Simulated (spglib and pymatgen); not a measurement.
**Ti$_{2}$C: a form to analyse**

Given:

```
CELL_PARAMETERS angstrom
      1.54070     0.88952     4.81377
     -1.54070     0.88952     4.81377
      0.00000    -1.77905     4.81377
ATOMIC_POSITIONS crystal
  Ti 0.24550 0.24550 0.24550
  Ti 0.75450 0.75450 0.75450
  C  0.50000 0.50000 0.50000
```

**Question.** Find the space group, the conventional cell and the occupied Wyckoff positions.

**Answer.** Trigonal, point group -3m, Pearson symbol hR3; the primitive cell holds 3 atoms. Sites, in one of the equivalent choices of origin:

Space group R-3m, hexagonal axes (No. 166); a = b = 3.0814 Å, c = 14.4413 Å, α = β = 90.00°, γ = 120.00°

| atom | site | symmetry | x | y | z |
|---|---|---|---|---|---|
| Ti | 6c | 3m | 0.0000 | 0.0000 | 0.2455 |
| C | 3b | -3m | 0.0000 | 0.0000 | 0.5000 |

The structure is the DFT-relaxed one (GGA, GGA+U or r2SCAN) of Materials Project entry mp-1217106. (spglib and pymatgen; tolerance 0.01 Å.)
